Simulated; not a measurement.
Bond stretch in AsH, triplet.

NEVPT2 = SC NEVPT2 on CASSCF(6,5)/cc-pVDZ, cores with 3d frozen; UCCSDT = CCSDT on UHF/cc-pVDZ, cores with 3d frozen run with an electronic-structure code; UCCSDT(Q) = CCSDT(Q) on UHF/cc-pVDZ, cores with 3d frozen.

Total energies in hartree (comparable only within one method and basis):

```
R / Å       NEVPT2       UCCSDT    UCCSDT(Q)
-----  -----------  -----------  -----------
1.15   -2234.71734  -2234.73737  -2234.73741
1.22   -2234.75540  -2234.77532  -2234.77537
1.30   -2234.78374  -2234.80353  -2234.80358
1.36   -2234.79715  -2234.81683  -2234.81688
1.44   -2234.80741  -2234.82689  -2234.82695
1.47   -2234.80951  -2234.82890  -2234.82896
1.53   -2234.81150  -2234.83069  -2234.83075
1.60   -2234.81089  -2234.82982  -2234.82988
1.62   -2234.81026  -2234.82912  -2234.82918
1.69   -2234.80686  -2234.82543  -2234.82549
1.76   -2234.80203  -2234.82032  -2234.82039
1.91   -2234.78909  -2234.80678  -2234.80686
2.08   -2234.77329  -2234.79037  -2234.79046
2.29   -2234.75572  -2234.77219  -2234.77231
2.54   -2234.74020  -2234.75619  -2234.75634
2.73   -2234.73257  -2234.74830  -2234.74846
3.05   -2234.72577  -2234.74118  -2234.74133
3.37   -2234.72294  -2234.73831  -2234.73843
3.79   -2234.72163  -2234.73705  -2234.73713
4.16   -2234.72125  -2234.73674  -2234.73680
4.57   -2234.72111  -2234.73663  -2234.73669
5.34   -2234.72104  -2234.73657  -2234.73663
6.12   -2234.72103  -2234.73656  -2234.73662
```

The unrestricted determinant behind UCCSDT, UCCSDT(Q) is spin-contaminated at 2.08 to 6.12 Å (<S²> up to 3.0, against 2.00 for a pure triplet).
